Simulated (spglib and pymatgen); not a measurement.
Space group Pm-3m (No. 221); a = 4.585 Å, b = 4.585 Å, c = 4.585 Å, α = 90.00°, β = 90.00°, γ = 90.00°

```csv
atom,site,symmetry,x,y,z
Tm,1a,m-3m,0.0000,0.0000,0.0000
In,3c,4/mm.m,0.0000,0.5000,0.5000
```

Question: How many optical modes are there at Γ, of which symmetry, and which show in IR and Raman spectra?

Answer: Point group m-3m, 4 atoms in the primitive cell, 12 modes. Γ = 3T1u + T2u. Acoustic: T1u. IR active: 2T1u. Raman active: none. Silent: T2u. (Labels as in phonopy's character tables, standard setting.)

Coordinates from mp-21177 of the Materials Project (computed, not measured). Worked out with spglib and pymatgen to 0.01 Å.
